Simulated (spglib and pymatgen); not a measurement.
```
Er(Al2Cu)4
1.0
   -4.40251     4.40251     2.55422
    4.40251    -4.40251     2.55422
    4.40251     4.40251    -2.55422
Er Al Cu
1 8 4
Cartesian
  0.00000   0.00000   0.00000
  3.05974   0.00000   0.00000
  5.74528   0.00000   0.00000
  0.00000   3.05974   0.00000
  0.00000   5.74528   0.00000
  2.48619   4.40251   0.00000
  1.91632   0.00000   2.55422
  4.40251   2.48619   0.00000
  0.00000   1.91632   2.55422
  2.20126   2.20126  -1.27711
  2.20126  -2.20126   1.27711
  2.20126   2.20126   1.27711
 -2.20126   2.20126   1.27711
```

**Question.** Give the reciprocal lattice vectors (with 2π) and the volume of the Brillouin zone.

**Answer.** rows in 1/Å:
```
0.0000  0.7136  1.2300
0.7136  0.0000  1.2300
0.7136  0.7136  0.0000
```

Zone volume 1.253 Å⁻³.

**Question.** How many irreducible k-points remain of a Γ-centred 8×8×8 mesh, with time reversal?

**Answer.** 59 of 512.

Coordinates from mp-1104269 of the Materials Project (computed, not measured). By spglib and pymatgen, symprec 0.01 Å.
